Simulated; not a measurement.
Energy landscape of H₂Al, doublet: symmetric bend, bond length relaxed. Scanned: H-Al-H angle. Other coordinates (Al-H bond length) were minimised at B3LYP/def2-TZVP.

Calculation: full CI/cc-pVDZ, frozen core.

Scanned values (°): 172.06, 165.53, 157.88, 147.20, 138.80, 132.36, 122.52, 117.99, 106.52, 101.37, 93.25, 84.66, 76.68, 66.41, 60.

### Question
At which scan points does the profile have its minima and maxima, and how high do they lie?

### Answer
Lower than their neighbours: 117.99° (0.000 eV). Higher than their neighbours: 172.06° (0.902 eV, end of the scan), 60° (1.778 eV, end of the scan). The whole profile spans 1.778 eV.

The scan ran from 180.0 to 60.0; beyond the range shown the relaxed coordinates jump or full CI changes its symmetry label.
